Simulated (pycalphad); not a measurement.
All values are pycalphad results on the COST 507 light-alloy database (1999) (1 atm), not direct measurements. The data set is of 1999 and partly superseded. Diffusion is slow at the low end, where real alloys seldom reach equilibrium.

Molar enthalpy of Ti-7.7Nb (at.%) in equilibrium (SER reference):

```json
[
 {"T (K)": "2850", "H (kJ/mol)": "112.61", "phases": "LIQUID"},
 {"T (K)": "2700", "H (kJ/mol)": "105.72", "phases": "LIQUID"},
 {"T (K)": "2550", "H (kJ/mol)": "98.84", "phases": "LIQUID"},
 {"T (K)": "2400", "H (kJ/mol)": "91.99", "phases": "LIQUID"},
 {"T (K)": "2250", "H (kJ/mol)": "85.15", "phases": "LIQUID"},
 {"T (K)": "2100", "H (kJ/mol)": "78.33", "phases": "LIQUID"},
 {"T (K)": "2050", "H (kJ/mol)": "76.06", "phases": "LIQUID"},
 {"T (K)": "2000", "H (kJ/mol)": "73.79", "phases": "LIQUID"},
 {"T (K)": "1950", "H (kJ/mol)": "56.62", "phases": "BCC_A2"},
 {"T (K)": "1900", "H (kJ/mol)": "54.76", "phases": "BCC_A2"},
 {"T (K)": "1800", "H (kJ/mol)": "51.15", "phases": "BCC_A2"},
 {"T (K)": "1650", "H (kJ/mol)": "45.98", "phases": "BCC_A2"},
 {"T (K)": "1500", "H (kJ/mol)": "41.09", "phases": "BCC_A2"},
 {"T (K)": "1350", "H (kJ/mol)": "36.42", "phases": "BCC_A2"},
 {"T (K)": "1200", "H (kJ/mol)": "31.93", "phases": "BCC_A2"},
 {"T (K)": "1050", "H (kJ/mol)": "27.56", "phases": "BCC_A2"},
 {"T (K)": "900", "H (kJ/mol)": "18.93", "phases": "HCP_A3 + BCC_A2"},
 {"T (K)": "750", "H (kJ/mol)": "13.11", "phases": "HCP_A3 + BCC_A2"},
 {"T (K)": "600", "H (kJ/mol)": "8.36", "phases": "HCP_A3 + BCC_A2"}
]
```

Cooling from 2000 K to 1950 K, across the freezing range, releases 17.2 kJ/mol, or 334 J/g. The slope is 45 J/(mol K) in the liquid and 37 J/(mol K) just below the solidus, where it includes any heat of precipitation. Liquidus 1966 K, solidus 1959 K. Changes were sought between steps of 50 K, so a narrower field can be missed.

BCC_A2 is bcc; HCP_A3 is hcp.
